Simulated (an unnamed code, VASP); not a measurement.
# SbSe in two plane-wave programs, part 2 of 2

One calculation is typed for both programs; each brings its own data sets. How far apart do they land? Of the first pair: The structure shown is the start of the unnamed-code relaxation below; VASP solves that cell, so the two are compared at the walk's first step.

VASP 6.6.1 and the unnamed code.

So far: Starting point; the unnamed code: relaxation, PBE; VASP: single point, PBE, start cell, pair 1.

## (3) VASP: single point, PBE, start cell, pair 1 (continued)

Level of this step: PBE; plane waves and PAW (Sb, Se) (VASP).

Numbers of over 12 decimals in the logs are rounded to 6 here.

OUTCAR, selected parts (step 3):

```text
ion  position               nearest neighbor table
   1  0.000  0.000  0.373-   3 2.73   4 2.90   4 2.90   4 2.90   4 3.19
   2  0.445  0.445  0.265-   4 2.73   3 2.90   3 2.90   3 2.90   3 3.19
   3  0.969  0.969  0.284-   1 2.73   2 2.90   2 2.90   2 2.90   2 3.19
   4  0.475  0.475  0.355-   2 2.73   1 2.90   1 2.90   1 2.90   1 3.19

  LATTYP: Found a base centered orthorhombic cell.
 ALAT       =     5.6895797721
 B/A-ratio  =     1.0508786545
 C/A-ratio  =     5.3395301968

 Subroutine GETGRP returns: Found  4 space group operations
 (whereof  2 operations were pure point group operations)

The static configuration has the point symmetry C_1h.
 The point group associated with its full space group is C_2h.

 Found     16 irreducible k-points:

   k-points           NKPTS =     16   k-points in BZ     NKDIM =     16   number of bands    NBANDS=     17

   dimension x,y,z NGX =    28 NGY =   28 NGZ =  200
   dimension x,y,z NGXF=    56 NGYF=   56 NGZF=  400

   ENCUT  =  400.0 eV  29.40 Ry    5.42 a.u.   6.73  6.73 49.54*2*pi/ulx,y,z

   NELECT =      22.0000    total number of electrons

 k-points in reciprocal lattice and weights: Automatic mesh
   0.00000000  0.00000000  0.00000000       0.020
   0.14285714 -0.00000000  0.00000000       0.082
   0.28571429  0.00000000  0.00000000       0.082
   0.42857143  0.00000000  0.00000000       0.082
   0.14285714  0.14285714  0.00000000       0.041
   0.28571429  0.14285714  0.00000000       0.082
   0.42857143  0.14285714  0.00000000       0.082
  -0.42857143  0.14285714  0.00000000       0.082
  -0.28571429  0.14285714  0.00000000       0.082
[...]
0.42857143  0.42857143  0.00000000       0.041
  -0.42857143  0.42857143  0.00000000       0.041

 dipolmoment           0.000000      0.000000      0.000006 electrons x Angstroem

 average (electrostatic) potential at core
       1 -95.3646       2 -95.3647       3 -61.0452       4 -61.0452

 E-fermi :  -1.6656

 k-point     1 :       0.0000    0.0000    0.0000
  band No.  band energies     occupation
    ...
      7      -6.0336      2.00000
      8      -5.1261      2.00000
      9      -4.5728      2.00000
     10      -3.5652      2.00000
     11      -2.2752      1.99999
     12       0.0722      0.00000
     13       0.1730      0.00000
     14       0.2840      0.00000
     15       1.1894      0.00000
     16       1.4899      0.00000
    ...

 k-point     2 :       0.1429   -0.0000    0.0000
  band No.  band energies     occupation
    ...
      7      -5.9298      2.00000
      8      -4.7925      2.00000
      9      -4.3585      2.00000
     10      -3.7589      2.00000
     11      -2.1509      1.99988
     12      -0.7449      0.00000
     13      -0.1398      0.00000
     14       0.4726      0.00000
     15       0.6615      0.00000
     16       1.1661      0.00000
    ...

 k-point     3 :       0.2857    0.0000    0.0000
  band No.  band energies     occupation
    ...
      8      -4.4283      2.00000
      9      -4.3188      2.00000
     10      -3.6639      2.00000
     11      -2.0178      1.99826
     12      -1.7123      1.43587
     13      -1.2815      0.00092
     14      -0.4265      0.00000
     15       0.2268      0.00000
     16       0.5282      0.00000
     17       2.2377      0.00000

  Total        1.0733685      1.1179870      1.5256374     -0.4493601     -0.1723472     -0.1811160
  in kB        3.3280759      3.4664195      4.7303764     -1.3932817     -0.5343780     -0.5615664
  external PRESSURE =       3.8416240 kB  Pullay stress =       0.0000000 kB

  energy-cutoff  :      400.00
  volume of cell :      516.73
      direct lattice vectors                 reciprocal lattice vectors
     4.126756000  0.000000000  0.000000000     0.242321087 -0.012030515  0.000000000
     0.204629000  4.121679000  0.000000000     0.000000000  0.242619573  0.000000000
     0.000000000  0.000000000 30.379683000     0.000000000  0.000000000  0.032916736

 POSITION                                       TOTAL-FORCE (eV/Angst)
 -----------------------------------------------------------------------------------
      0.00000      0.00000     11.34111        -0.004763     -0.004533     -0.017680
      1.92555      1.83232      8.05126         0.004763      0.004533      0.017680
      4.19778      3.99455      8.61844         0.076745      0.073030     -0.742661
      2.05915      1.95946     10.77393        -0.076745     -0.073030      0.742661
 -----------------------------------------------------------------------------------
    total drift:                                0.000081     -0.000156      0.000061

  FREE ENERGIE OF THE ION-ELECTRON SYSTEM (eV)
  ---------------------------------------------------
  free  energy   TOTEN  =       -14.8502535672 eV

  energy  without entropy=      -14.8206238256  energy(sigma->0) =      -14.83543870

 vacuum level on the upper side and lower side of the slab         2.118         2.118

 total charge
# of ion       s       p       d       tot
------------------------------------------
    1        1.270   1.006   0.037   2.313
    2        1.270   1.006   0.037   2.313
    3        1.509   2.216   0.043   3.768
    4        1.509   2.216   0.043   3.768
--------------------------------------------------
tot          5.557   6.445   0.160  12.162

[... 3 further parts left out ...]
```

## (4) Differences

Known differences besides the potentials themselves: the unnamed code cuts the interaction across the vacuum, VASP repeats the sheet with a dipole correction (LDIPOL); the data sets hold 62 valence electrons in the unnamed code (on its default PAW (the set named soft_2) files) and 22 in VASP; the cutoff is 420 eV in the unnamed code and 400 eV in VASP. Total energies have different zeros and are not compared.

Forces (eV/Å; atoms numbered as in POSCAR):

```
atom         unnamed x, y, z            VASP x, y, z
 Sb1  -0.002, -0.002, -0.023  -0.005, -0.005, -0.018
 Sb2     0.002, 0.002, 0.023     0.005, 0.005, 0.018
 Se3    0.081, 0.077, -0.732    0.077, 0.073, -0.743
 Se4   -0.081, -0.077, 0.732   -0.077, -0.073, 0.743
```

The forces differ by 5.7 meV/Å r.m.s., which is 1.9 % of the r.m.s. force of 0.306 eV/Å (both taken over all components). Where the cell holds vacuum, a pressure given here is an average over it and none of the material.

## (5) the unnamed code: relaxation, PBE

This run makes the geometry at which the two programs are then compared.

The structure compared here is the end of the unnamed-code relaxation.

This is the run of step 2 again, met here at its other cell.

## (6) VASP: single point, PBE, relaxed cell, pair 2

The same cell, functional, mesh and smearing now go to VASP, with its own data sets.

File INCAR:

```
SYSTEM = SbSe
PREC = Accurate
ENCUT = 400
EDIFF = 1E-06
NELM = 120
ISMEAR = -1
SIGMA = 0.05
LREAL = .FALSE.
ALGO = Normal
GGA = PE
NBANDS = 17
LORBIT = 11
LWAVE = .FALSE.
LCHARG = .FALSE.
ISIF = 2
LDIPOL = .TRUE.
IDIPOL = 3
DIPOL = 0.5 0.5 0.319
LVHAR = .TRUE.
LASPH = .TRUE.
GGA_COMPAT = .FALSE.
NELMDL = -8
```

File POSCAR:

```
SbSe
1.0
    4.1804231254     -0.0949391975      0.0000000000
    0.1124677667      4.1799882727      0.0000000000
    0.0000000000      0.0000000000     30.3796829201
Sb Se
2 2
Direct
    0.9764128170      0.9764128170      0.3693772888
    0.4681450930      0.4681450930      0.2689563025
    0.9965240686      0.9965240686      0.2762678980
    0.4480338414      0.4480338414      0.3620656932
```

File KPOINTS:

```
Automatic mesh
0
Gamma
7 7 1
0 0 0
```

Potentials, in the order of the species: Sb and Se (PBE family, release 64).

Launch:

```console
> mpirun -np 1 vasp_std
```

The program printed:

```text
[... set-up lines as in an earlier step ...]
 entering main loop
       N       E                     dE             d eps       ncg     rms          rms(c)
DAV:   1     0.150269378851E+03    0.15027E+03   -0.54069E+03   544   0.693E+02
DAV:   2     0.710553342260E+01   -0.14316E+03   -0.13830E+03   840   0.136E+02
DAV:   3    -0.145646938875E+02   -0.21670E+02   -0.21422E+02   760   0.647E+01
DAV:   4    -0.152546106274E+02   -0.68992E+00   -0.68676E+00   724   0.141E+01
[...]
DAV:  22    -0.150860018734E+02   -0.10139E-05   -0.16551E-08   401   0.435E-04    0.202E-04
DAV:  23    -0.150860037281E+02   -0.18547E-05   -0.53183E-08   422   0.409E-04    0.814E-05
DAV:  24    -0.150860041017E+02   -0.37358E-06   -0.27138E-09   388   0.154E-04
   1 F= -.15086004E+02 E0= -.15078447E+02  d E =-.151133E-01
```

OUTCAR, selected parts (step 6):

```text
  Total       -0.0925886     -0.0937483     -0.0046977      0.0116788     -0.0110410     -0.0116027
  in kB       -0.2792701     -0.2827678     -0.0141694      0.0352260     -0.0333025     -0.0349967
  external PRESSURE =      -0.1920691 kB  Pullay stress =       0.0000000 kB

 POSITION                                       TOTAL-FORCE (eV/Angst)
 -----------------------------------------------------------------------------------
      4.19163      3.98869     11.22156        -0.008127     -0.007734      0.000439
      2.00970      1.91240      8.17081         0.008127      0.007734     -0.000439
      4.27797      4.07085      8.39293        -0.005302     -0.005045     -0.004157
      1.92336      1.83024     10.99944         0.005302      0.005045      0.004157
 -----------------------------------------------------------------------------------
    total drift:                               -0.000002     -0.000001      0.000019

  FREE ENERGIE OF THE ION-ELECTRON SYSTEM (eV)
  ---------------------------------------------------
  free  energy   TOTEN  =       -15.0860041017 eV

  energy  without entropy=      -15.0708907868  energy(sigma->0) =      -15.07844744

[... 1 part as in an earlier step ...]

[... 2 further parts left out ...]
[key lines of the parts left out:]
E-fermi :  -2.0483
```

## (7) Comparison

What differs besides the data sets and the points named for the pairs above, as far as they apply: the data sets hold 62 valence electrons in the unnamed code (on its default PAW (the set named soft_2) files) and 22 in VASP. Total energies have different zeros and are not compared.

The largest component of a force difference here is 7 meV/Å. Where the cell holds vacuum, a pressure given here is an average over it and none of the material.

## (8) What came out

```yaml
r_m_s_force_difference_single_point_pbe_start_cell_pair_1: 1.9 % of the r.m.s. force
r_m_s_force_difference_single_point_pbe_relaxed_cell_pair_2: 5.4 meV/Å
```

The r.m.s. force difference is 1.9 % of the r.m.s. force (single point, PBE, start cell, pair 1), within the 3 % picked in this series as the mark of a large difference. The data sets hold unlike numbers of valence electrons (62 in the unnamed code and 22 in VASP), so part of the differences may come from the potentials. Such differences can come from data sets, numerical settings and the points named under the comparisons, not from the functional's error against experiment.

[Lines on the potential files, build, host, timing and source positions are cut from VASP's logs without a mark.]

[Logs are printed without paths, hosts, clocks, repeated set-up lines and the standing remarks that a program may print on its own settings, such as how far it seeks lower states.]

[Hosts, paths, dates, database ids (printed as entryN), source tags and the programs' standing remarks are cut or masked in the printed files.]

[VASP runs that did not converge can be left out without a line of their own.]
